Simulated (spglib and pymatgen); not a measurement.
Space group Immm (No. 71); a = 9.4262 Å, b = 9.7879 Å, c = 10.0275 Å, α = 90.00°, β = 90.00°, γ = 90.00°

| atom | site | symmetry | x | y | z |
|---|---|---|---|---|---|
| Sm | 8l | m.. | 0.0000 | 0.3040 | 0.2625 |
| Sm | 8n | ..m | 0.2188 | 0.1801 | 0.0000 |
| Sm | 8m | .m. | 0.1869 | 0.0000 | 0.3255 |
| Ga | 2b | mmm | 0.5000 | 0.0000 | 0.0000 |
| Ga | 2d | mmm | 0.0000 | 0.5000 | 0.0000 |
| Co | 4i | mm2 | 0.0000 | 0.0000 | 0.1132 |
| Co | 4h | m2m | 0.0000 | 0.1654 | 0.5000 |

Question: Compute the powder pattern for Cu Kα radiation (λ = 1.54184 Å).

Answer: Simulated powder pattern, Cu Kα, λ = 1.54184 Å (kinematic, ideal powder, no thermal factors, no anomalous dispersion; the 30 strongest lines at most, above 1 %, up to 2θ = 90°):

| 2θ (°) | I/Imax (%) | hkl |
|---|---|---|
| 25.95 | 22 | (202) |
| 28.21 | 22 | (013) |
| 28.78 | 21 | (031) |
| 28.96 | 10 | (130) |
| 29.87 | 31 | (310) |
| 31.83 | 96 | (222) |
| 34.14 | 100 | (132)+(213) |
| 34.61 | 47 | (231) |
| 35.10 | 24 | (321) |
| 35.82 | 17 | (004) |
| 36.73 | 8.2 | (040) |
| 38.19 | 22 | (400) |
| 38.27 | 7.5 | (114) |
| 39.36 | 17 | (303) |
| 40.43 | 20 | (024) |
| 53.36 | 11 | (404) |
| 53.64 | 11 | (035) |
| 55.29 | 14 | (350) |
| 56.00 | 7.0 | (503) |
| 56.40 | 11 | (060) |
| 56.83 | 7.4 | (424) |
| 57.69 | 6.8 | (325) |
| 58.00 | 16 | (253) |
| 58.61 | 10 | (206) |
| 59.56 | 28 | (532) |
| 67.65 | 6.3 | (354)+(071) |
| 69.98 | 6.9 | (336) |
| 70.94 | 6.3 | (363) |
| 75.19 | 6.2 | (237) |
| 83.96 | 8.9 | (282) |

Structure: Materials Project mp-1005689, relaxed with DFT. By spglib and pymatgen, symprec 0.01 Å.
